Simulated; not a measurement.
A self-consistent single point of Cl (P1, 4 atoms in the cell) with the unnamed code.

Method: PBE (plane waves, PAW; the unnamed code).

The change in words: lattice scaled by 0.98. Reference geometry:
```yaml
crystal:
  lattice:
    - [2.24000, -3.12000, 0.00000]
    - [2.24000, 3.12000, 0.00000]
    - [0.00000, 0.00000, 8.26000]
  atoms:
    - { symbol: Cl, position: [0.88260, 0.88360, 0.89136] }
    - { symbol: Cl, position: [0.61927, 0.62147, 0.40179] }
    - { symbol: Cl, position: [0.37489, 0.37869, 0.60781] }
    - { symbol: Cl, position: [0.12325, 0.11624, 0.09904] }
```

Reference input (self-consistent single point, DFT, PBE, plane waves, default PAW files): kpoints.mp_grid.grid = 5 5 2; hamiltonian.xc = pbe; hamiltonian.pseudopotentials = {kind: paw} (the program's default PAW files); scf.occupations.method = fermi_dirac; scf.occupations.width = 0.01 eV. This run's input differs from it in these lines:

```diff
@@ -3,5 +3,5 @@
   lattice:
-    - [2.240000, -3.120000, 0.000000]
-    - [2.240000, 3.120000, 0.000000]
-    - [0.000000, 0.000000, 8.260000]
+    - [2.195200, -3.057600, 0.000000]
+    - [2.195200, 3.057600, 0.000000]
+    - [0.000000, 0.000000, 8.094800]
   atoms:
```

Log, with long lists cut:

```
SCF iter   1: F=—  HF=-4317.838008 eV  |F-HF|=—  |Δ(HF+E_count)|=         —  Δρ=1.62e-3  dr2=1.64e-3  ethr=1.77e-3  ⟨swp⟩=6.9  Hψ=2693  notcnv=0
all-band conjugate gradients solve this SCF's bands
preconditioner: auto → Resta (q_TF=auto, 2.176 Å⁻¹)
SCF iter   2: F=—  HF=-4317.838662 eV  |F-HF|=—  |Δ(HF+E_count)|=   6.53e-4  Δρ=8.98e-4  dr2=4.09e-4  ethr=5.87e-6  ⟨swp⟩=2.7  Hψ=1117  notcnv=0
SCF iter   3: F=—  HF=-4317.838675 eV  |F-HF|=—  |Δ(HF+E_count)|=   1.28e-5  Δρ=2.20e-4  dr2=5.63e-5  ethr=1.46e-6  ⟨swp⟩=2.1  Hψ=936  notcnv=0
SCF iter   4: F=—  HF=-4317.838679 eV  |F-HF|=—  |Δ(HF+E_count)|=   4.26e-6  Δρ=7.21e-5  dr2=3.97e-6  ethr=2.01e-7  ⟨swp⟩=3.0  Hψ=832  notcnv=0
SCF iter   5: F=—  HF=-4317.838679 eV  |F-HF|=—  |Δ(HF+E_count)|=   3.33e-7  Δρ=2.13e-5  dr2=8.23e-7  ethr=1.42e-8  ⟨swp⟩=2.3  Hψ=870  notcnv=0
SCF iter   6: F=-4317.838679 eV  HF=-4317.838679 eV  |F-HF|=1.28e-8  |Δ(HF+E_count)|=   1.88e-7  Δρ=5.79e-6  dr2=3.43e-8  ethr=3.57e-10  ⟨swp⟩=3.1  Hψ=2044  notcnv=0
SCF 1 converged in 6 iterations: F = -4317.838679 eV  dr2 = 3.43e-8
Free energy (F): -4317.838679 eV
Internal energy: -4317.838679 eV  (E = F + TS)
E sigma→0 (E₀):  -4317.838679 eV
Fermi energy:    2.387090 eV
--- Forces (eV/Å), atoms counted from 1 ---
  atom   1  Cl    -0.40894333    -0.00068861    -0.63472918
  atom   2  Cl     0.35589149    -0.00360208    -0.65352015
  atom   3  Cl    -0.35675523    -0.00110306     0.57921660
  atom   4  Cl     0.40974864     0.00539525     0.70903221
--- Stress (GPa, compression-positive) ---
        2.192508      -0.014089       0.114957
       -0.014088       1.821054      -0.006012
        0.114958      -0.006012       4.044163
  P = ⅓ Tr σ = 2.6859 GPa (26.859 kbar)
  The stress holds the Pulay correction. Without it, at fixed plane waves, as pw.x and ABINIT print it: P = 2.6836 GPa
```

The run converged in 6 iterations. Against the reference run the free energy goes up by 17.1 meV/atom, the pressure goes from 0.65 to 2.69 GPa, the largest force goes from 0.064 to 0.819 eV/Å and the gap on the mesh goes from 2.420 to 2.642 eV.

The starting cell has typed, rounded lattice constants, without a prior relaxation at this level. Its atoms were displaced at random from the sites of space group no. 64. For this run, on top of that: lattice scaled by 0.98. The unnamed code's pressure includes its estimate of the finite-basis (Pulay) stress.

Keys are those of the unnamed code.
